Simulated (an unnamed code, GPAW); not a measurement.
# nonane-1,9-dithiol between two Ir chains: relaxation, then transmission at several levels, part 3 of 5

Aim: the conductance of nonane-1,9-dithiol between two Ir chains after relaxation, and whether geometry, basis or functional moves it most.

GPAW 26.7.0 and the unnamed code; unnamed-code plane waves; relaxation of the junction with the lead ends held; PAW set soft_1 (the session's first sound run).

So far, transmission at the Fermi level (one spin): step 4 (double-zeta polarised basis) 1.5e-5.

### Step 5. Single-zeta polarised basis

Level of this step: GPAW LCAO, PAW setups; Landauer transmission from Green's functions with principal layers (ASE), zero bias (GPAW).

The second zeta is dropped, the polarisation orbitals stay.

run.py

```python
import json
import numpy as np
from ase import Atoms
from ase.transport.calculators import TransportCalculator
from gpaw import GPAW, FermiDirac
from gpaw.lcao.tools import get_lcao_hamiltonian
from scipy.linalg import eigh

# The junction with lead layers at both ends, along the third cell vector
device = Atoms(
    ['Ir', 'Ir', 'Ir', 'Ir', 'Ir', 'Ir', 'Ir', 'Ir', 'S', 'H', 'H', 'C', 'C', 'H', 'H', 'H', 'H', 'C', 'C', 'H', 'H', 'H', 'H', 'C', 'C', 'H', 'H', 'H', 'H', 'C', 'C', 'H', 'H', 'H', 'H', 'C', 'S', 'Ir', 'Ir', 'Ir', 'Ir', 'Ir', 'Ir', 'Ir', 'Ir'],
    positions=[
        [8.27715, 5.39032, 1.15000],
        [8.27715, 5.39032, 3.45000],
        [8.27715, 5.39032, 5.75000],
        [8.27715, 5.39032, 8.05000],
        [8.27715, 5.39032, 10.35000],
        [8.27715, 5.39032, 12.65000],
        [9.52205, 4.34471, 14.28245],
        [9.15978, 2.61274, 15.87851],
        [9.00156, 4.67845, 16.47228],
        [10.69510, 6.14739, 17.35505],
        [11.19909, 4.44462, 17.55020],
        [10.36836, 5.14750, 17.67622],
        [9.82126, 5.17900, 19.11276],
        [8.97154, 5.87983, 19.15907],
        [9.42480, 4.18700, 19.37906],
        [11.42215, 6.49586, 19.69953],
        [11.66678, 4.82990, 20.20520],
        [10.90228, 5.62075, 20.12354],
        [10.41648, 6.01515, 21.53637],
        [9.59213, 6.74361, 21.44138],
        [9.06623, 4.40183, 22.06814],
        [11.24322, 6.56433, 22.01638],
        [10.74750, 4.09523, 22.49489],
        [9.97097, 4.88033, 22.47579],
        [9.67939, 5.33941, 23.92734],
        [9.10120, 6.27998, 23.89435],
        [9.02287, 4.59818, 24.41029],
        [11.65970, 6.15135, 24.21174],
        [11.43121, 4.57542, 24.95450],
        [10.93824, 5.54889, 24.78809],
        [10.75628, 6.27074, 26.14569],
        [10.12204, 7.16157, 26.00592],
        [9.13506, 5.20160, 27.21027],
        [11.74401, 6.65074, 26.45408],
        [10.75961, 4.49572, 27.43438],
        [10.20169, 5.43558, 27.31276],
        [10.48163, 6.42562, 28.88387],
        [9.26175, 5.91664, 30.59372],
        [9.84948, 5.80842, 32.78275],
        [8.27715, 5.39032, 34.39367],
        [8.27715, 5.39032, 36.69367],
        [8.27715, 5.39032, 38.99367],
        [8.27715, 5.39032, 41.29367],
        [8.27715, 5.39032, 43.59367],
        [8.27715, 5.39032, 45.89367]],
    cell=[[16.55431, 0.0, 0.0], [0.0, 10.78064, 0.0], [0.0, 0.0, 47.04367]],
    pbc=True)

# One principal layer of the lead: the first 5 atoms of the device
lead = Atoms(
    ['Ir', 'Ir', 'Ir', 'Ir', 'Ir'],
    positions=[
        [8.27715, 5.39032, 1.15000],
        [8.27715, 5.39032, 3.45000],
        [8.27715, 5.39032, 5.75000],
        [8.27715, 5.39032, 8.05000],
        [8.27715, 5.39032, 10.35000]],
    cell=[[16.55431, 0.0, 0.0], [0.0, 10.78064, 0.0], [0.0, 0.0, 11.5]],
    pbc=True)

settings = dict(mode='lcao', basis='szp(dzp)', xc='PBE', h=0.2,
                occupations=FermiDirac(0.1), maxiter=250,
                mixer=dict(beta=0.1, nmaxold=8, weight=100.0),
                convergence=dict(density=0.0001))
energies = np.arange(-2, 2 + 1e-9, 0.025)
eta = 0.0001
n1, n2 = 1, 1
# k and -k transmit alike, so half of the mesh across the current serves
mesh = [(i, j) for i in range(n1) for j in range(n2) if (i, j) <= (-i % n1, -j % n2)]
weights = np.array([1 if (i, j) == (-i % n1, -j % n2) else 2 for i, j in mesh]) / (n1 * n2)


def ground_state(atoms, size, txt):
    atoms.calc = GPAW(kpts={'size': size, 'gamma': True}, symmetry={'tolerance': 1e-3}, txt=txt, **settings)
    atoms.get_potential_energy()
    return atoms.calc.get_fermi_level()


def blocks(atoms, fermi, points, nz, cells):
    """H - E_F S and S between cell 0 and the cells above it, at each point across the current."""
    kz = np.arange(nz) / nz
    calc = atoms.calc.fixed_density(kpts=[(*k, z) for k in points for z in kz], symmetry='off', txt=None)
    H, S = get_lcao_hamiltonian(calc)
    H = (H - fermi * S).reshape(len(H), len(points), nz, *S.shape[1:])
    S = S.reshape(H.shape[1:])
    phases = [np.exp(-2j * np.pi * kz * R) / nz for R in cells]
    return [(np.einsum('skzij,z->ksij', H, p), np.einsum('kzij,z->kij', S, p)) for p in phases]


def pair(a, b):
    return np.block([[a, b], [b.T.conj(), a]])


def count_channels(h, s, cells, nk=240):
    """Half the number of times that the lead's bands cross each energy, unfolded to its shortest repeat."""
    b = len(h) // cells
    bands = []
    for k in (np.arange(nk + 1) + 0.5) / nk:
        hk, sk = h[:b, :b].copy(), s[:b, :b].copy()
        for R in range(1, cells):
            phase, block = np.exp(2j * np.pi * k * R), slice(R * b, (R + 1) * b)
            hk += h[:b, block] * phase + (h[:b, block] * phase).T.conj()
            sk += s[:b, block] * phase + (s[:b, block] * phase).T.conj()
        w, u = eigh(sk)
        x = u[:, w > 1e-5] / w[w > 1e-5]**0.5  # drop near-dependent combinations
        bands.append(np.r_[eigh(x.T.conj() @ hk @ x, eigvals_only=True), [1e9] * (w <= 1e-5).sum()])
    below = np.array(bands)[:, :, None] < energies
    return (below[1:] != below[:-1]).sum((0, 1)) / 2


fermi_lead = ground_state(lead, (1, 1, 10), 'lead.txt')
fermi_device = ground_state(device, (1, 1, 2), 'device.txt')
T, channels, eigen, tail, misfit, shifts = [], [], [], 0.0, 0.0, []
for first in range(0, len(mesh), 54):
    points = [(i / n1, j / n2) for i, j in mesh[first:first + 54]]
    (H0k, S0k), (H1k, S1k), (H2k, _) = blocks(lead, fermi_lead, points, 5, range(3))
    [(Hk, Sk)] = blocks(device, fermi_device, points, 2, [0])
    tail = max(tail, abs(H2k).max())
    for H0, S0, H1, S1, H, S in zip(H0k, S0k, H1k, S1k, Hk, Sk):
        n = len(S0)
        # Shift the lead onto the potential of the device's first layer
        shift = ((H[:, 0, 0] - H0[:, 0, 0]) / S0[0, 0]).real.mean()
        shifts.append(shift)
        misfit = max(misfit, abs(H[:, :n, :n] - H0 - shift * S0).max())
        Tk, Ck, Ek = [], [], []
        for s in range(len(H)):
            t = s % len(H0)  # a lead without moments serves both spins
            h1, s1 = pair(H0[t] + shift * S0, H1[t] + shift * S1), pair(S0, S1)
            leads = dict(h1=h1, s1=s1, energies=energies, eta=eta, eta1=eta, eta2=eta)
            calc = TransportCalculator(h=H[s], s=S, eigenchannels=3, **leads)
            Tk.append(calc.get_transmission())
            Ek.append(np.sort(calc.eigenchannels_ne, axis=0)[::-1])
            Ck.append(count_channels(h1, s1, 10))
        T.append(Tk)
        channels.append(Ck)
        eigen.append(Ek)
T, channels = np.array(T), np.array(channels)
mean, open_channels = np.einsum('kse,k->se', T, weights), np.einsum('kse,k->se', channels, weights)

print(f'basis functions: device {len(S)}, principal layer {n}')
print(f'Fermi level: lead {fermi_lead:.4f} eV, device {fermi_device:.4f} eV; lead shifted by {np.mean(shifts):.4f} eV')
print(f'largest coupling past the next layer {tail:.2e} eV, largest misfit of the first layer {misfit:.3f} eV')
print('  E-E_F (eV)   ' + 'T (one spin)  channels')
for e, t, c in zip(energies, mean.T, open_channels.T):
    print(f'{e:10.3f}  ', *[f'{x:11.4e}' for x in t], *[f'{x:9.4f}' for x in c])

kT = 8.617333e-5 * 300
fine = np.linspace(energies[0], energies[-1], 4001)
both = np.exp(np.interp(fine, energies, np.log(np.maximum(mean.sum(0) * 2 / len(mean), 1e-30))))
fermi = lambda mu: 1 / (1 + np.exp(np.clip((fine - mu) / kT, -200, 200)))
slope = fermi(0) * (1 - fermi(0)) / kT
G = np.trapezoid(both * slope, fine) / 2
seebeck = -np.trapezoid(both * slope * fine, fine) / (2 * G * 300) * 1e6
print(f'conductance at 300 K: {G:.5g} G0 a cell; thermopower {seebeck:.4g} uV/K')
bias = [0.1, 0.2, 0.5, 1.0, 1.5, 2.0]
current = [38.74 * np.trapezoid(both * (fermi(V / 2) - fermi(-V / 2)), fine) for V in bias]
for V, I in zip(bias, current):
    print(f'current from the zero-bias T(E) at {V} V: {I:.5g} uA')
zero = abs(energies).argmin()
json.dump(dict(energies=energies.tolist(), T=mean.tolist(), channels=open_channels.tolist(), G=G, seebeck=seebeck,
               bias=bias, current=current, tail=tail, misfit=misfit, shift=np.mean(shifts), n_device=len(S), n_lead=n,
               fermi=[fermi_lead, fermi_device], energy=device.get_potential_energy(),
               moments=device.get_magnetic_moments().tolist(), mesh=mesh, weights=weights.tolist(),
               T_k=T[:, :, zero].tolist(), eigen=np.array(eigen[0]).tolist()), open('result.json', 'w'))
```

Run with:

```console
$ OMP_NUM_THREADS=1 OPENBLAS_NUM_THREADS=1 python run.py
```

The program printed:

```text
basis functions: device 411, principal layer 75
Fermi level: lead -4.4248 eV, device -3.9873 eV; lead shifted by -0.0220 eV
largest coupling past the next layer 1.48e-06 eV, largest misfit of the first layer 0.189 eV
  E-E_F (eV)   T (one spin)  [channel counts left out]
    -2.000    9.1760e-06
    -1.975    8.6078e-06
    -1.950    8.0001e-06
    -1.925    7.4227e-06
    -1.900    6.9159e-06
    -1.875    6.5111e-06
    -1.850    6.2354e-06
    -1.825    6.1107e-06
    -1.800    6.1810e-06
    -1.775    6.5242e-06
    -1.750    7.3164e-06
    -1.725    9.0104e-06
    -1.700    1.3041e-05
    -1.675    2.5321e-05
    -1.650    4.5396e-05
    -1.625    1.1018e-05
[...]
1.825    7.0422e-06
     1.850    7.2709e-06
     1.875    7.5321e-06
     1.900    7.8287e-06
     1.925    8.1682e-06
     1.950    1.0932e-05
     1.975    1.3578e-05
     2.000    1.6551e-05
conductance at 300 K: 1.3595e-05 G0 a cell; thermopower 13.94 uV/K
current from the zero-bias T(E) at 0.1 V: 0.00010551 uA
current from the zero-bias T(E) at 0.2 V: 0.00020908 uA
current from the zero-bias T(E) at 0.5 V: 0.00047763 uA
current from the zero-bias T(E) at 1.0 V: 0.00097003 uA
current from the zero-bias T(E) at 1.5 V: 0.002013 uA
current from the zero-bias T(E) at 2.0 V: 0.0041144 uA
```

This step gave:

| Quantity | Value |
| --- | --- |
| conductance | 1.36e-5 G₀ |
| largest misfit of the first principal layer | 0.1891 eV |
| shift that aligns the lead | -0.02199 eV |
| basis functions of the junction | 411 |
| basis functions of a principal layer | 75 |
| transmission at the Fermi level (one spin) | 1.33e-5 |

One spin. Table of transmission, zone mean by energy, zero at the Fermi level:

```csv
energy (eV),"transmission, zone mean"
-2.000,9.2e-6
-1.900,6.9e-6
-1.800,6.2e-6
-1.700,1.3e-5
-1.650,4.5e-5
-1.600,2.9e-6
-1.500,1.2e-6
-1.400,1.6e-6
-1.300,3.4e-6
-1.200,9.4e-6
-1.100,2.3e-5
-1.000,6.0e-5
-0.900,1.0e-4
-0.800,4.2e-5
-0.700,1.2e-5
-0.600,1.8e-5
-0.500,1.5e-5
-0.400,8.0e-6
-0.300,4.4e-6
-0.200,8.4e-6
-0.100,1.6e-5
0.000,1.3e-5
0.100,8.2e-6
0.200,1.3e-5
0.300,1.7e-5
0.400,1.6e-5
0.500,2.2e-5
0.600,3.7e-5
0.700,4.6e-5
0.800,4.9e-5
0.900,4.0e-5
1.000,2.6e-5
1.100,1.5e-5
1.200,1.0e-5
1.300,9.6e-6
1.400,7.8e-6
1.500,6.8e-6
1.600,6.3e-6
1.700,6.3e-6
1.800,6.8e-6
1.900,7.8e-6
2.000,1.7e-5
```

Not self-consistent under bias; the bias window is split evenly. Table of current through one cell, from the zero-bias transmission by bias:

```csv
bias (V),"current through one cell, from the zero-bias transmission (nA)"
0.100,0.106
0.200,0.209
0.500,0.478
1.000,0.970
1.500,2.01
2.000,4.11
```

Table of transmission of the three most open eigenchannels by energy, zero at the Fermi level:

```csv
energy (eV),channel 1,channel 2,channel 3
-2.000,8.8e-6,4.0e-7,6.0e-10
-1.900,6.6e-6,3.2e-7,3.6e-10
-1.800,5.9e-6,2.5e-7,2.4e-10
-1.700,1.3e-5,1.9e-7,2.1e-10
-1.600,2.7e-6,1.9e-7,8.1e-11
-1.500,9.2e-7,2.5e-7,1.3e-11
-1.400,1.5e-6,1.6e-7,2.5e-11
-1.300,3.3e-6,1.1e-7,3.4e-11
-1.200,9.3e-6,9.0e-8,8.7e-11
-1.100,2.3e-5,7.1e-8,1.1e-10
-1.000,6.0e-5,7.3e-8,1.6e-10
-0.900,1.0e-4,1.2e-7,1.9e-10
-0.800,4.1e-5,3.9e-7,1.7e-10
-0.700,1.1e-5,5.2e-7,1.5e-10
-0.600,1.8e-5,7.8e-8,1.9e-10
-0.500,1.5e-5,2.1e-8,2.2e-10
-0.400,8.0e-6,2.5e-8,1.3e-10
-0.300,4.4e-6,4.3e-8,8.7e-11
-0.200,8.3e-6,7.0e-8,5.9e-11
-0.100,1.6e-5,8.9e-8,9.3e-11
0.000,1.3e-5,8.5e-8,1.2e-10
0.100,8.2e-6,2.9e-8,5.2e-11
0.200,1.3e-5,5.6e-9,2.3e-11
0.300,1.7e-5,3.8e-9,1.5e-11
0.400,1.6e-5,3.3e-9,6.8e-12
0.500,2.2e-5,3.2e-9,0
0.600,3.7e-5,2.8e-9,1.4e-12
0.700,4.6e-5,2.3e-9,1.8e-12
0.800,4.9e-5,1.0e-9,0
0.900,4.0e-5,2.2e-9,1.6e-12
1.000,2.6e-5,4.8e-9,4.0e-12
1.100,1.5e-5,1.8e-8,1.3e-11
1.200,1.0e-5,1.7e-8,5.4e-11
1.300,9.6e-6,4.8e-9,4.6e-11
1.400,7.8e-6,8.6e-9,2.1e-11
1.500,6.8e-6,1.7e-8,1.4e-11
1.600,6.3e-6,3.2e-8,1.2e-11
1.700,6.3e-6,5.8e-8,1.1e-11
1.800,6.8e-6,9.3e-8,9.6e-12
1.900,7.8e-6,7.4e-8,4.7e-12
2.000,1.7e-5,0,0
```

The conductance, 1.4e-5 G₀, lies 10 % below that of the dzp run.

### Step 6. Minimal basis

The minimal basis is the cheapest rung: no second zeta and no polarisation.

Changes to run.py since step 5:

```diff
@@ -72,3 +72,3 @@
 
-settings = dict(mode='lcao', basis='szp(dzp)', xc='PBE', h=0.2,
+settings = dict(mode='lcao', basis='sz(dzp)', xc='PBE', h=0.2,
                 occupations=FermiDirac(0.1), maxiter=250,
```

The program printed:

```text
basis functions: device 254, principal layer 60
Fermi level: lead -4.4450 eV, device -3.9904 eV; lead shifted by -0.0224 eV
largest coupling past the next layer 1.47e-06 eV, largest misfit of the first layer 0.160 eV
  E-E_F (eV)   T (one spin)  [channel counts left out]
    -2.000    3.7909e-06
    -1.975    3.4426e-06
    -1.950    3.1679e-06
[...]
1.975    9.1785e-06
     2.000    1.0876e-05
conductance at 300 K: 1.0338e-05 G0 a cell; thermopower 15.73 uV/K
current from the zero-bias T(E) at 0.1 V: 8.0288e-05 uA
current from the zero-bias T(E) at 0.2 V: 0.00015957 uA
current from the zero-bias T(E) at 0.5 V: 0.00036783 uA
current from the zero-bias T(E) at 1.0 V: 0.00072643 uA
current from the zero-bias T(E) at 1.5 V: 0.0014379 uA
current from the zero-bias T(E) at 2.0 V: 0.0027342 uA
```

This step gave:

- conductance: 1.03e-5 G₀
- largest coupling past the next principal layer: 1.47e-6 eV
- largest misfit of the first principal layer: 0.1605 eV
- shift that aligns the lead: -0.02238 eV
- basis functions of the junction: 254
- basis functions of a principal layer: 60
- transmission at the Fermi level (one spin): 1.01e-5

One spin. The transmission, zone mean by energy, zero at the Fermi level:

```csv
energy (eV),"transmission, zone mean"
-2.000,3.8e-6
-1.900,2.8e-6
-1.800,3.3e-6
-1.700,1.4e-5
-1.600,5.9e-7
-1.500,5.9e-7
-1.400,8.0e-7
-1.300,1.5e-6
-1.200,3.7e-6
-1.100,9.1e-6
-1.000,2.4e-5
-0.900,5.7e-5
-0.850,6.5e-5
-0.800,4.5e-5
-0.700,1.0e-5
-0.600,8.7e-6
-0.500,9.6e-6
-0.400,5.7e-6
-0.300,3.5e-6
-0.200,6.7e-6
-0.100,1.3e-5
0.000,1.0e-5
0.100,6.3e-6
0.200,1.0e-5
0.300,1.3e-5
0.400,1.1e-5
0.500,1.6e-5
0.600,2.6e-5
0.700,2.9e-5
0.775,3.2e-5
0.800,3.1e-5
0.900,2.2e-5
1.000,1.3e-5
1.100,7.1e-6
1.200,6.8e-6
1.300,5.0e-6
1.400,4.1e-6
1.500,3.6e-6
1.600,3.5e-6
1.700,3.6e-6
1.800,4.1e-6
1.900,4.9e-6
2.000,1.1e-5
```

The conductance, 1.0e-5 G₀, lies 32 % below that of the dzp run.

### Step 7. LDA in the dzp basis: xc = "LDA"

Back in the dzp basis, the functional changes from PBE to LDA, to set the spread between functionals beside that between bases.

Changes to run.py since step 6:

```diff
@@ -72,3 +72,3 @@
 
-settings = dict(mode='lcao', basis='sz(dzp)', xc='PBE', h=0.2,
+settings = dict(mode='lcao', basis='dzp', xc='LDA', h=0.2,
                 occupations=FermiDirac(0.1), maxiter=250,
```

The program printed:

```text
basis functions: device 665, principal layer 135
Fermi level: lead -5.0014 eV, device -4.3865 eV; lead shifted by -0.0199 eV
largest coupling past the next layer 1.53e-06 eV, largest misfit of the first layer 0.178 eV
  E-E_F (eV)   T (one spin)  [channel counts left out]
    -2.000    5.4719e-05
    -1.975    5.3098e-05
    -1.950    5.1383e-05
[...]
1.975    9.2343e-06
     2.000    1.0291e-05
conductance at 300 K: 2.0282e-05 G0 a cell; thermopower 23.15 uV/K
current from the zero-bias T(E) at 0.1 V: 0.00015599 uA
current from the zero-bias T(E) at 0.2 V: 0.00030534 uA
current from the zero-bias T(E) at 0.5 V: 0.00069164 uA
current from the zero-bias T(E) at 1.0 V: 0.0013354 uA
current from the zero-bias T(E) at 1.5 V: 0.0026624 uA
current from the zero-bias T(E) at 2.0 V: 0.0051619 uA
```

This step gave:

| Item | Value |
| --- | --- |
| conductance | 2.03e-5 G₀ |
| largest coupling past the next principal layer | 1.53e-6 eV |
| largest misfit of the first principal layer | 0.1781 eV |
| shift that aligns the lead | -0.01993 eV |
| basis functions of the junction | 665 |
| basis functions of a principal layer | 135 |
| transmission at the Fermi level (one spin) | 2.04e-5 |

The conductance, 2.0e-5 G₀, lies 34 % above that of the dzp run.

(Continued in part 4 of 5.)

[Logs are printed without paths, hosts, clocks, repeated set-up lines and the standing remarks that a program may print on its own settings, such as how far it seeks lower states.]

[Hosts, paths, dates, database ids (printed as entryN), source tags and the programs' standing remarks are cut or masked in the printed files.]
